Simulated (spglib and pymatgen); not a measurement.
Tb5Ga3 in I4/mcm

Space group I4/mcm (No. 140); a = 7.644 Å, b = 7.644 Å, c = 14.146 Å, α = 90.00°, β = 90.00°, γ = 90.00°

```csv
atom,site,symmetry,x,y,z
Tb,4c,4/m..,0.0000,0.0000,0.0000
Tb,16l,..m,0.1705,0.3295,0.1473
Ga,4a,422,0.0000,0.0000,0.2500
Ga,8h,m.2m,0.3794,0.1206,0.0000
```

Question: Do the factor-group analysis of the Γ-point phonons.

Answer: Point group 4/mmm, 16 atoms in the primitive cell, 48 modes. Γ = 3A1g + 3A2g + 2B1g + 3B2g + 5Eg + 2A1u + 5A2u + 3B1u + B2u + 8Eu. Acoustic: A2u + Eu. IR active: 4A2u + 7Eu. Raman active: 3A1g + 2B1g + 3B2g + 5Eg. Silent: 3A2g + 2A1u + 3B1u + B2u. (Labels as in phonopy's character tables, standard setting.)

Coordinates from mp-1188342 of the Materials Project (computed, not measured). (spglib and pymatgen; tolerance 0.01 Å.)
